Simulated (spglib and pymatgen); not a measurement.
# TmGaAu structure problem

```cif
data_Au4Ga4Tm4
_chemical_formula_sum 'Tm4 Ga4 Au4'
_space_group_name_H-M_alt 'C2/m'
_space_group_IT_number 12
_space_group_name_Hall '-C 2y'
_cell_length_a 10.31306
_cell_length_b 4.42173
_cell_length_c 6.98053
_cell_angle_alpha 90.000
_cell_angle_beta 131.450
_cell_angle_gamma 90.000
loop_
_atom_site_label
_atom_site_type_symbol
_atom_site_symmetry_multiplicity
_atom_site_Wyckoff_symbol
_atom_site_fract_x
_atom_site_fract_y
_atom_site_fract_z
_atom_site_occupancy
Tm1 Tm 4 i 0.03636 0.50000 0.29633 1
Ga1 Ga 4 i 0.15793 0.00000 0.10739 1
Au1 Au 4 i 0.17696 0.00000 0.71401 1
```

Question: Compute the powder pattern for Cu Kα1 radiation (λ = 1.54056 Å).

Answer: Simulated powder pattern, Cu Kα1, λ = 1.54056 Å (kinematic, ideal powder, no thermal factors, no anomalous dispersion; the 30 strongest lines at most, above 1 %, up to 2θ = 90°):

```tsv
2θ (°)	d (Å)	I/Imax (%)	hkl
17.27	5.130	16	(-2 0 1)
23.80	3.735	30	(-1 1 1)
33.15	2.700	57	(111)
34.25	2.616	46	(002)
34.54	2.595	50	(-1 1 2)
34.89	2.569	99	(-3 1 2)
34.95	2.565	32	(-4 0 2)
37.41	2.402	20	(-4 0 1)
40.23	2.240	11	(-2 0 3)
40.49	2.226	100	(310)
40.69	2.216	14	(-4 0 3)
40.78	2.211	60	(020)
43.94	2.059	10	(-3 1 3)
52.40	1.745	14	(-4 0 4)
54.28	1.689	25	(022)
54.70	1.677	9.0	(-6 0 2)
54.77	1.675	18	(-4 2 2)
56.53	1.627	12	(-4 2 1)
58.97	1.565	9.7	(-4 2 3)
61.08	1.516	11	(401)
65.62	1.422	14	(113)
66.93	1.397	12	(-7 1 3)
68.44	1.370	13	(-4 2 4)
68.88	1.362	15	(-7 1 4)
70.43	1.336	8.5	(-6 2 2)
70.45	1.336	13	(-3 3 2)
74.04	1.279	17	(330)
74.96	1.266	15	(-3 1 5)
76.07	1.250	12	(421)
78.77	1.214	8.0	(-7 1 1)
```

Structure: Materials Project mp-1216663, relaxed with DFT. Worked out with spglib and pymatgen to 0.01 Å.
